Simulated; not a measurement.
Habitual settings against a tight run: La2MgCu2 (P1, 10 atoms in the cell)

Self-consistent single point.

```
CELL_PARAMETERS angstrom
      7.92847     0.00000     0.00000
      0.00000     7.92847     0.00000
      0.00000     0.00000     3.90802
ATOMIC_POSITIONS crystal
  La 0.81533 0.32493 0.50382
  La 0.17017 0.66866 0.50497
  La 0.67079 0.83081 0.47907
  La 0.32623 0.17676 0.49653
  Mg 0.50357 0.49717 0.98809
  Mg 0.99789 0.99980 0.01799
  Cu 0.63682 0.11568 0.99894
  Cu 0.38574 0.88498 0.00515
  Cu 0.87705 0.62525 0.00330
  Cu 0.11640 0.37597 0.00215
```

Method of the run: LDA (PW92), PAW files made with PBE (plane waves).

Base settings: basis.ecutwfc = 30.9 Ry; kpoints.mp_grid.grid = 3 3 5; hamiltonian.xc = lda; hamiltonian.pseudopotentials = {kind: paw} (the program's default PAW files); scf.occupations.method = gaussian; scf.occupations.width = 0.01 Ry.

Tight run (finer mesh or higher cutoff; not a proven limit): basis.ecutwfc: 30.9 Ry → 43.4 Ry; kpoints.mp_grid.grid: 3 3 5 → 5 5 7; scf.convergence.dr2_threshold: default (1e-07 eV) → 1e-09 eV. It gave Fermi level (on the code's own zero) 10.48 eV; pressure -4.06 GPa; largest force (vector length) 0.525 eV/Å.

Quick runs, as changes from the base:
- A: the base itself
- B: basis.ecutwfc: 30.9 Ry → 18.4 Ry; kpoints.mp_grid.grid: 3 3 5 → 3 3 3; scf.convergence.dr2_threshold: default (1e-07 eV) → 0.001 eV
- C: basis.ecutwfc: 30.9 Ry → 15.4 Ry; kpoints.mp_grid.grid: 3 3 5 → 2 2 2; scf.convergence.dr2_threshold: default (1e-07 eV) → 0.0001 eV
- D: basis.ecutwfc: 30.9 Ry → 15.4 Ry; kpoints.mp_grid.grid: 3 3 5 → 4 4 4

Energies are extrapolated to zero smearing width, which holds to low order in the width alone.

Dashes: time of C, under 30 s.

The count of work is k-points × plane waves × bands × iterations; it is no time. Core times come from one kind of shared machine and are given to one figure; runs under 30 s give none.

Pressures in the table are the program's without its Pulay estimate, at a fixed set of plane waves; the tight run's value above holds the estimate.

The starting cell comes from a database of computed structures (which also holds hypothetical and non-ambient phases and stackings), without a prior relaxation at this level. Its atoms were displaced at random from the sites of space group no. 127. Spin polarisation is off. In the base run, with a pressure of about -4 GPa the cell is away from its equilibrium volume at this level.

```
run  energy less tight (meV/atom)  pressure less tight (GPa)  largest miss in a force vector (eV/Å)  count of work / tight  core time / tight (rough)
---  ----------------------------  -------------------------  -------------------------------------  ---------------------  -------------------------
A                            -2.1                      -0.17                                  0.028                   0.13                        0.2
B                           721.4                     -30.25                                  0.084                  0.026                       0.05
C                          3220.2                    -106.14                                  0.390                  0.014                          –
D                          3295.9                    -105.90                                  0.371                  0.074                       0.09
```

Among the runs at the tight run's level, the energy misses run from 2.1 to 3295.9 meV/atom.

Left out of this page: 2 runs of the series outside the window shown, repeating another row's setting, or not comparable.

Keys are those of the program.
